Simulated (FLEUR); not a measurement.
## Cr (Chromium): parallel and opposed starts

Aim: find out whether Cr (Chromium) carries moments, and which collinear order costs least.

Method: PBE; all-electron FLAPW, Dirac cores, scalar-relativistic bands, in FLEUR MaX-R8.1.

## 1. Starting point

Symmetry: Im-3m, No. 229, cubic system. The conventional cell has a = 2.884 Å, b = 2.884 Å, c = 2.884 Å, α = 90.00°, β = 90.00°, γ = 90.00°. Nearest to Cr lie 8 Cr at 2.50 Å.

As a file:

```xyz
1
Lattice="-1.4420 1.4420 1.4420 1.4420 -1.4420 1.4420 1.4420 1.4420 -1.4420" Properties=species:S:1:pos:R:3 pbc="T T T"
Cr    0.0000    0.0000    0.0000
```

## 2. Order 1, typed as ferro +

The parallel start is the test of whether parallel moments hold.

inpgen writes inp.xml from crystal.txt; cutoffs, mixing, functional, smearing and local orbitals are then set in the file. The k list default-1 (kpts.xml, not shown) is a Γ-centred 16×16×16 mesh; where the ranks do not divide the number of points, some are split in two of half the weight.

Input file inp.xml:

```
<?xml version="1.0" encoding="UTF-8" standalone="no"?>
<fleurInput fleurInputVersion="0.39">
   <comment>
      Cr
   </comment>
   <calculationSetup>
      <cutoffs Kmax="3.6" Gmax="10.8" GmaxXC="10.8" numbands="0"/>
      <scfLoop itmax="90" minDistance="0.00002" maxIterBroyd="15" imix="Anderson" alpha="0.05" precondParam="0.0" spinf="2.0" sdNocoIR="T"/>
      <coreElectrons ctail="T" frcor="F" kcrel="0" coretail_lmax="0"/>
      <xcFunctional name="pbe" relativisticCorrections="F"/>
      <magnetism jspins="2"/>
      <soc l_soc="F" theta="0.0" phi="0.0" spav="F"/>
      <expertModes spex="0" secvar="F"/>
      <geometryOptimization l_f="F" forcealpha="1.0" forcemix="BFGS" epsdisp="0.00001" epsforce="0.00001"/>
      <ldaU l_linMix="F" mixParam="0.05" spinf="1.0"/>
   </calculationSetup>
   <cell>
      <bzIntegration valenceElectrons="14.0" mode="hist" fermiSmearingEnergy="0.00183747">
         <kPointListSelection listName="default-1"/>
         <xi:include xmlns:xi="http://www.w3.org/2001/XInclude" href="kpts.xml"> </xi:include>
      </bzIntegration>
      <xi:include xmlns:xi="http://www.w3.org/2001/XInclude" href="sym.xml"> </xi:include>
      <bulkLattice scale="1.0">
         <bravaisMatrix>
            <row-1>   -2.7248905853669698     2.7248905853669698     2.7248905853669698</row-1>
            <row-2>    2.7248905853669698    -2.7248905853669698     2.7248905853669698</row-2>
            <row-3>    2.7248905853669698     2.7248905853669698    -2.7248905853669698</row-3>
         </bravaisMatrix>
      </bulkLattice>
   </cell>
   <atomSpecies>
      <species name="Chromium (2.500" element="Cr" atomicNumber="24">
         <mtSphere radius="2.3" gridPoints="761" logIncrement="0.016"/>
         <atomicCutoffs lmax="8" lnonsphr="6"/>
         <electronConfig flipSpins="F">
            <coreConfig>(1s1/2) (2s1/2) (2p1/2) (2p3/2)</coreConfig>
            <valenceConfig>(3s1/2) (3p1/2) (3p3/2) (4s1/2) (3d3/2) (3d5/2)</valenceConfig>
            <stateOccupation state="(4s1/2)" spinUp="0.5" spinDown="0.5"/>
            <stateOccupation state="(3d3/2)" spinUp="1.0" spinDown="1.0"/>
            <stateOccupation state="(3d5/2)" spinUp="2.75" spinDown="0.25"/>
         </electronConfig>
         <energyParameters s="4" p="4" d="3" f="4"/>
         <lo type="SCLO" l="0" n="3" eDeriv="0"/>
         <lo type="SCLO" l="1" n="3" eDeriv="0"/>
      </species>
   </atomSpecies>
   <atomGroups>
      <atomGroup species="Chromium (2.500">
         <relPos label="                   1">.0000000000 .0000000000 .0000000000</relPos>
         <force calculate="T" relaxXYZ="TTT"/>
      </atomGroup>
   </atomGroups>
   <output dos="F" band="F" slice="F">
      <bandDOS minEnergy="-.5*Htr" maxEnergy="0.5*Htr" sigma="0.015" storeEVData="T"/>
      <plotting iplot="0" polar="F">
         <plot TwoD="T" vec1="  1.0  0.0  0.0" vec2="  0.0  1.0  0.0" vec3="  0.0  0.0  1.0" zero="  0.0  0.0  0.0" file="plot"/>
      </plotting>
      <moessbauerParams electricFieldGradient="F" isomerShift="F" coreHyperfine="F" valenceHyperfine="F"/>
   </output>
</fleurInput>
```

Input file crystal.txt:

```
Cr
&input film=F cartesian=F /
-1.44195000000  1.44195000000  1.44195000000
1.44195000000  -1.44195000000  1.44195000000
1.44195000000  1.44195000000  -1.44195000000
1.8897261246
1.0 1.0 1.0

1
24 0.00000000000  0.00000000000  0.00000000000 : 2.500

&kpt div1=16 div2=16 div3=16 gamma=T /
```

Launch:

```sh
$ OMP_NUM_THREADS=1 inpgen -f crystal.txt > inpgen.log  # inp.xml is then edited as shown
$ OMP_NUM_THREADS=1 mpirun -n 4 fleur_MPI > fleur.log
```

Output:

```text
Welcome to FLEUR        (www.flapw.de)
      MaX-Release 8.1          (www.max-centre.eu)

 ========== k-point set info ==========
 Selected k-point list: default-1
 k-point list type: mesh
 0 x 0 x 0
 Number of k points: 148

 ------------Calculation Setup---------------------------
 Number of MPI-tasks      :            4
 Number of PE/node        :            4
 Number of OMP-threads    :            1
 k-points in parallel     :            4
 pe's per k-point         :            1
 No of k-point loops      :           37
 Eigenvalue solver        :       lapack
 Number of basis functions:           74
 Approximate size of matrices (H+S) per k-point:         0.000 GB
 --------------------------------------------------------
 Iteration:     1   Distance:      45.76309921 me/bohr^3
 Iteration:     2   Distance:      43.35247590 me/bohr^3
 Iteration:     3   Distance:      23.46353647 me/bohr^3
 Iteration:     4   Distance:      26.69869985 me/bohr^3
 Iteration:     5   Distance:      32.07806108 me/bohr^3
 Iteration:     6   Distance:      30.33311950 me/bohr^3
 Iteration:     7   Distance:       6.18075223 me/bohr^3
 Iteration:     8   Distance:       3.91727037 me/bohr^3
 Iteration:     9   Distance:       3.25741244 me/bohr^3
 Iteration:    10   Distance:       0.37380053 me/bohr^3
 Iteration:    11   Distance:       0.29083207 me/bohr^3
 Iteration:    12   Distance:       0.21103951 me/bohr^3
 Iteration:    13   Distance:       0.04015271 me/bohr^3
 Iteration:    14   Distance:       0.06214949 me/bohr^3
 Iteration:    15   Distance:       0.00984821 me/bohr^3
 Iteration:    16   Distance:       0.00951534 me/bohr^3
 Iteration:    17   Distance:       0.00664713 me/bohr^3
 Iteration:    18   Distance:       0.00074772 me/bohr^3
 Iteration:    19   Distance:       0.00018609 me/bohr^3
 Iteration:    20   Distance:       0.00043366 me/bohr^3
 Iteration:    21   Distance:       0.00005433 me/bohr^3
 Iteration:    22   Distance:       0.00000170 me/bohr^3

 ********************************************************************
 Run finished successfully
 Stop message:
   all done
 ********************************************************************

--- out.xml (last complete iteration) ---
<iteration numberForCurrentRun="   22" overallNumber="   22">
         <energyParameters units="Htr">
            <atomicEP atomType="1" spin="1" branch="4s" branchLowest="-2.20" branchHighest="2.23" value="0.2448654612"/>
            <atomicEP atomType="1" spin="1" branch="4p" branchLowest="-1.13" branchHighest="2.78" value="0.3627720583"/>
            <atomicEP atomType="1" spin="1" branch="3d" branchLowest="-9.99" branchHighest="0.58" value="0.3742786505"/>
            <atomicEP atomType="1" spin="1" branch="4f" branchLowest="-9.99" branchHighest="3.48" value="0.6607264338"/>
            <loAtomicEP atomType="1" spin="1" branch="3s" branchLowest="-24.04" branchHighest="-2.20" value="-2.2193127280"/>
            <loAtomicEP atomType="1" spin="1" branch="3p" branchLowest="-20.13" branchHighest="-1.13" value="-1.1662255394"/>
            <atomicEP atomType="1" spin="2" branch="4s" branchLowest="-2.20" branchHighest="2.23" value="0.2448654691"/>
            <atomicEP atomType="1" spin="2" branch="4p" branchLowest="-1.13" branchHighest="2.78" value="0.3627720671"/>
            <atomicEP atomType="1" spin="2" branch="3d" branchLowest="-9.99" branchHighest="0.58" value="0.3742786544"/>
            <atomicEP atomType="1" spin="2" branch="4f" branchLowest="-9.99" branchHighest="3.48" value="0.6607264433"/>
            <loAtomicEP atomType="1" spin="2" branch="3s" branchLowest="-24.04" branchHighest="-2.20" value="-2.2193127270"/>
            <loAtomicEP atomType="1" spin="2" branch="3p" branchLowest="-20.13" branchHighest="-1.13" value="-1.1662255382"/>
         </energyParameters>
         <bandgap value="0.0000000096" units="eV"/>
         <sumValenceSingleParticleEnergies value="-9.4511084361" units="Htr"/>
         <FermiEnergy value="0.4169167633" units="Htr"/>
         <valenceDensity>
            <mtCharges spin="1">
               <mtCharge atomType="1" total="6.3576741" s="1.1742530" p="3.1716156" d="1.9946485" f="0.0137402"/>
            </mtCharges>
            <mtCharges spin="2">
               <mtCharge atomType="1" total="6.3576741" s="1.1742530" p="3.1716156" d="1.9946485" f="0.0137402"/>
            </mtCharges>
            <spinDependentCharge spin="1" total="7.0000000" interstitial="0.6423259" mtSpheres="6.3576741"/>
            <spinDependentCharge spin="2" total="7.0000000" interstitial="0.6423259" mtSpheres="6.3576741"/>
            <totalCharge value="14.0000000000"/>
         </valenceDensity>
         <coreStates atomType="     1" atomicNumber=" 24" spin="1" kinEnergy="    481.3616296697" eigValSum="   -300.0156646825" lostElectrons=" 0.000000">
            <state n="1" l="0" j="0.5" energy="-215.5813613664" weight="1.0000000000"/>
            <state n="2" l="0" j="0.5" energy="-24.0441192490" weight="1.0000000000"/>
            <state n="2" l="1" j="0.5" energy="-20.3418031101" weight="1.0000000000"/>
            <state n="2" l="1" j="1.5" energy="-20.0241904785" weight="2.0000000000"/>
         </coreStates>
         <coreStates atomType="     1" atomicNumber=" 24" spin="2" kinEnergy="    481.3616296764" eigValSum="   -300.0156646830" lostElectrons=" 0.000000">
            <state n="1" l="0" j="0.5" energy="-215.5813613669" weight="1.0000000000"/>
            <state n="2" l="0" j="0.5" energy="-24.0441192487" weight="1.0000000000"/>
            <state n="2" l="1" j="0.5" energy="-20.3418031102" weight="1.0000000000"/>
            <state n="2" l="1" j="1.5" energy="-20.0241904786" weight="2.0000000000"/>
         </coreStates>
         <allElectronCharges>
            <spinDependentCharge spin="1" total="12.0000000" interstitial="0.6423259" mtSpheres="11.3576741"/>
            <spinDependentCharge spin="2" total="12.0000000" interstitial="0.6423259" mtSpheres="11.3576741"/>
            <totalCharge value="24.0000000000"/>
         </allElectronCharges>
         <magneticMomentsInMTSpheres units="muBohr">
            <globalMagMoment atomType="1" vec="0.00000   0.00000   0.00000"/>
            <localMagMoment atomType="1" vec="0.00000   0.00000   0.00000"/>
         </magneticMomentsInMTSpheres>
         <moessbauerParams unitsHFF="kG" unitsIS="e/bohr^3" unitsEFG="Htr/bohr^2">
         </moessbauerParams>
         <totalEnergy value="    -1050.8887088369" units="Htr">
            <sumOfEigenvalues value="     -609.4824378017">
               <coreElectrons value="-600.0313293656"/>
               <valenceElectrons value="-9.4511084361"/>
            </sumOfEigenvalues>
            <densityCoulombPotentialIntegral value="-1609.2447076085"/>
            <densityEffectivePotentialIntegral value="-1672.5069451142"/>
            <chargeDenXCDenIntegral value="-48.7798413042"/>
            <FockExchangeEnergyValence value="0.0000000000"/>
            <FockExchangeEnergyCore value="0.0000000000"/>
            <atomTypeDependentContributions atomType="1">
               <electronNucleiInteractionDifferentMTs value="1249.5581558013"/>
               <MadelungTerm value="-10.9528652397"/>
            </atomTypeDependentContributions>
            <tkbTimesEntropy value="0.0002003376"/>
            <freeEnergy value="-1050.8889091746"/>
            <extrapolationTo0K value="-1050.8888090057"/>
         </totalEnergy>
         <densityConvergence units="me/bohr^3">
            <chargeDensity spin="1" distance="0.0000007913"/>
            <chargeDensity spin="2" distance="0.0000013265"/>
            <overallChargeDensity distance="0.0000016964"/>
            <spinDensity distance="0.0000013761"/>
         </densityConvergence>
      </iteration>
```

Wall time 7.5 s (4 MPI ranks of Arm Neoverse V2, shared host); peak memory 0.17 GiB; 30 s of CPU time.

This step gave:

```
free energy                                                       : -28596.1440 eV
program's band gap on this mesh (in a metal only a level spacing) : 9.60e-9 eV
final state                                                       : non-magnetic
```

After 22 cycles the seed has died away: no moment is left.

## 3. Run 2 (antiferro q=(0,0,1/2) +-)

Reversing part of the moments tests the sign of the couplings between them.

The cell is doubled to 2 atoms to hold this order. The mesh is halved along the doubled vector, so that both cells sample the same points. The k list default-1 (kpts.xml, not shown) is a Γ-centred 16×16×8 mesh.

Edit inp.xml of step 2 so:

```diff
@@ -17,3 +17,3 @@
    <cell>
-      <bzIntegration valenceElectrons="14.0" mode="hist" fermiSmearingEnergy="0.00183747">
+      <bzIntegration valenceElectrons="28.0" mode="hist" fermiSmearingEnergy="0.00183747">
          <kPointListSelection listName="default-1"/>
@@ -26,3 +26,3 @@
             <row-2>    2.7248905853669698    -2.7248905853669698     2.7248905853669698</row-2>
-            <row-3>    2.7248905853669698     2.7248905853669698    -2.7248905853669698</row-3>
+            <row-3>    5.4497811707339396     5.4497811707339396    -5.4497811707339396</row-3>
          </bravaisMatrix>
@@ -45,2 +45,16 @@
       </species>
+      <species name="Chromium (-2.500" element="Cr" atomicNumber="24">
+         <mtSphere radius="2.3" gridPoints="761" logIncrement="0.016"/>
+         <atomicCutoffs lmax="8" lnonsphr="6"/>
+         <electronConfig flipSpins="F">
+            <coreConfig>(1s1/2) (2s1/2) (2p1/2) (2p3/2)</coreConfig>
+            <valenceConfig>(3s1/2) (3p1/2) (3p3/2) (4s1/2) (3d3/2) (3d5/2)</valenceConfig>
+            <stateOccupation state="(4s1/2)" spinUp="0.5" spinDown="0.5"/>
+            <stateOccupation state="(3d3/2)" spinUp="1.0" spinDown="1.0"/>
+            <stateOccupation state="(3d5/2)" spinUp="0.25" spinDown="2.75"/>
+         </electronConfig>
+         <energyParameters s="4" p="4" d="3" f="4"/>
+         <lo type="SCLO" l="0" n="3" eDeriv="0"/>
+         <lo type="SCLO" l="1" n="3" eDeriv="0"/>
+      </species>
    </atomSpecies>
@@ -49,2 +63,6 @@
          <relPos label="                   1">.0000000000 .0000000000 .0000000000</relPos>
+         <force calculate="T" relaxXYZ="TTT"/>
+      </atomGroup>
+      <atomGroup species="Chromium (-2.500">
+         <relPos label="                   2">.0000000000 .0000000000 1.000/2.000</relPos>
          <force calculate="T" relaxXYZ="TTT"/>
```

Input file crystal.txt:

```
Cr
&input film=F cartesian=F /
-1.44195000000  1.44195000000  1.44195000000
1.44195000000  -1.44195000000  1.44195000000
2.88390000000  2.88390000000  -2.88390000000
1.8897261246
1.0 1.0 1.0

2
24 0.00000000000  0.00000000000  0.00000000000 : 2.500
24 0.00000000000  0.00000000000  0.50000000000 : -2.500

&kpt div1=16 div2=16 div3=8 gamma=T /
```

Output:

```text
[banner, memory and clock lines left out]
Welcome to FLEUR        (www.flapw.de)
      MaX-Release 8.1          (www.max-centre.eu)

 ========== k-point set info ==========
 Selected k-point list: default-1
 k-point list type: mesh
 0 x 0 x 0
 Number of k points: 556

 ------------Calculation Setup---------------------------
 Number of PE/node        :            4
 Number of OMP-threads    :            1
 k-points in parallel     :            4
 pe's per k-point         :            1
 No of k-point loops      :          139
 Eigenvalue solver        :       lapack
 Number of basis functions:          148
 Approximate size of matrices (H+S) per k-point:         0.000 GB
 Iteration:     1   Distance:      38.33693487 me/bohr^3
 Iteration:     2   Distance:      33.31799393 me/bohr^3
 Iteration:     3   Distance:      14.30488301 me/bohr^3
 Iteration:     4   Distance:      22.11205003 me/bohr^3
 Iteration:     5   Distance:      18.56372847 me/bohr^3
 Iteration:     6   Distance:       8.65596509 me/bohr^3
 Iteration:     7   Distance:       6.94315287 me/bohr^3
 Iteration:     8   Distance:       5.77475156 me/bohr^3
 Iteration:     9   Distance:       4.93046875 me/bohr^3
 Iteration:    10   Distance:       2.07367541 me/bohr^3
[... 12 iterations left out ...]
 Iteration:    23   Distance:       0.01482895 me/bohr^3
 Iteration:    24   Distance:       0.01300671 me/bohr^3
 Iteration:    25   Distance:       0.00116433 me/bohr^3
 Iteration:    26   Distance:       0.00160385 me/bohr^3
 Iteration:    27   Distance:       0.00030431 me/bohr^3
 Iteration:    28   Distance:       0.00021936 me/bohr^3
 Iteration:    29   Distance:       0.00011264 me/bohr^3
 Iteration:    30   Distance:       0.00009855 me/bohr^3
 Iteration:    31   Distance:       0.00004463 me/bohr^3
 Iteration:    32   Distance:       0.00001190 me/bohr^3

 ********************************************************************
 Run finished successfully
 Stop message:
   all done
 ********************************************************************

--- out.xml (last complete iteration) ---
<iteration numberForCurrentRun="   32" overallNumber="   32">
         [... left out ...]
         <bandgap value="-0.0000000001" units="eV"/>
         <sumValenceSingleParticleEnergies value="-18.9022168317" units="Htr"/>
         <FermiEnergy value="0.4169167643" units="Htr"/>
         <valenceDensity>
            <mtCharges spin="1">
               <mtCharge atomType="1" total="6.3576737" s="1.1742530" p="3.1716155" d="1.9946481" f="0.0137402"/>
               <mtCharge atomType="2" total="6.3576746" s="1.1742530" p="3.1716156" d="1.9946489" f="0.0137402"/>
            </mtCharges>
            <mtCharges spin="2">
               <mtCharge atomType="1" total="6.3576746" s="1.1742530" p="3.1716156" d="1.9946489" f="0.0137402"/>
               <mtCharge atomType="2" total="6.3576737" s="1.1742530" p="3.1716155" d="1.9946481" f="0.0137402"/>
            </mtCharges>
            <spinDependentCharge spin="1" total="14.0000000" interstitial="1.2846517" mtSpheres="12.7153483"/>
            <spinDependentCharge spin="2" total="14.0000000" interstitial="1.2846517" mtSpheres="12.7153483"/>
            <totalCharge value="27.9999999999"/>
         </valenceDensity>
         [... left out ...]
         <magneticMomentsInMTSpheres units="muBohr">
            <globalMagMoment atomType="1" vec="0.00000   0.00000   0.00000"/>
            <localMagMoment atomType="1" vec="0.00000   0.00000   0.00000"/>
            <globalMagMoment atomType="2" vec="0.00000   0.00000   0.00000"/>
            <localMagMoment atomType="2" vec="0.00000   0.00000   0.00000"/>
         </magneticMomentsInMTSpheres>
         [... left out ...]
         <totalEnergy value="    -2101.7774176733" units="Htr">
            <sumOfEigenvalues value="    -1218.9648752951">
               <coreElectrons value="-1200.0626584634"/>
               <valenceElectrons value="-18.9022168317"/>
            </sumOfEigenvalues>
            <densityCoulombPotentialIntegral value="-3218.4894162093"/>
            <densityEffectivePotentialIntegral value="-3345.0138912617"/>
            <chargeDenXCDenIntegral value="-97.5596826384"/>
            <FockExchangeEnergyValence value="0.0000000000"/>
            <FockExchangeEnergyCore value="0.0000000000"/>
         [... left out ...]
            <tkbTimesEntropy value="0.0004006753"/>
            <freeEnergy value="-2101.7778183486"/>
            <extrapolationTo0K value="-2101.7776180110"/>
         </totalEnergy>
         <densityConvergence units="me/bohr^3">
            <chargeDensity spin="1" distance="0.0000064486"/>
            <chargeDensity spin="2" distance="0.0000064780"/>
            <overallChargeDensity distance="0.0000050455"/>
            <spinDensity distance="0.0000119013"/>
         </densityConvergence>
      </iteration>
```

The job ended after 85 s (4 MPI ranks; peak memory 0.27 GiB).

Read from the output:

- free energy: -57192.2880 eV
- final state: non-magnetic

It ends in the same state without moments as the first start; the 8.2e-6 meV a seeded atom between them is numerical noise.

(Continued in part 2 of 2.)

[Logs and program files are shortened in this print: banners, set-up blocks, solver, clock and traceback lines can be left out without a mark of their own.]

[Logs are printed without paths, hosts, clocks, repeated set-up lines and the standing remarks that a program may print on its own settings, such as how far it seeks lower states.]

[Hosts, paths, dates, database ids (printed as entryN), source tags and the programs' standing remarks are cut or masked in the printed files.]

[Where a cell is said to come from a database of computed structures, the database is the Materials Project.]
